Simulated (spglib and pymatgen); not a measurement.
Film: Gd2InGe2, P4/mbm (No. 127), a = b = 7.4455 Å, c = 4.2309 Å, α = β = γ = 90.00°.

Substrate: Ge, Fd-3m, origin choice 1 (No. 227), a = b = c = 5.6749 Å, α = β = γ = 90.00°; face (111).

Q: How well do low-index faces of Gd2InGe2 match Ge (111)? Give a small common cell within about 3 % in length and 1 % in angle.

A: One answer among several that fit: lattice matching after Zur and McGill, cells up to 250 Å², about 3 % in length and 1 % in angle, strain as put on the film; geometry alone, chemistry at the interface ignored.

```tsv
film face	film meshes	substrate meshes	area (Å²)	side 1 (Å)	side 2 (Å)	angle (°)	strain 1 (%)	strain 2 (%)
(001)	none	–	–	–	–	–	–	–
(100)	none	–	–	–	–	–	–	–
(110)	5	16	223.1	13.90	16.05	90.0	+2.9	-2.7
(101)	none	–	–	–	–	–	–	–
```

Ge: Coordinates from mp-32 of the Materials Project (computed, not measured).

The structure is the DFT-relaxed one (GGA, GGA+U or r2SCAN) of Materials Project entry mp-639160. (spglib and pymatgen; tolerance 0.01 Å.)
